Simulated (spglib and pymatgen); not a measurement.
Space group P2₁/m (No. 11); a = 4.902 Å, b = 6.217 Å, c = 7.546 Å, α = γ = 90.00°, β = 108.14°

```tsv
atom	site	symmetry	x	y	z
Rb	2e	m	0.2092	0.2500	0.2572
H	2e	m	0.1787	0.7500	0.3812
H	2b	-1	0.5000	0.0000	0.0000
P	2e	m	0.2963	0.2500	0.7525
O	2e	m	0.0053	0.2500	0.5830
O	2e	m	0.5377	0.2500	0.6662
O	4f	1	0.2907	0.0448	0.8703
```

**Question.** Do the factor-group analysis of the Γ-point phonons.

**Answer.** Point group 2/m, 16 atoms in the primitive cell, 48 modes. Γ = 13Ag + 8Bg + 11Au + 16Bu. Acoustic: Au + 2Bu. IR active: 10Au + 14Bu. Raman active: 13Ag + 8Bg. Silent: none. (Labels as in phonopy's character tables, standard setting.)

Coordinates from mp-643791 of the Materials Project (computed, not measured). By spglib and pymatgen, symprec 0.01 Å.
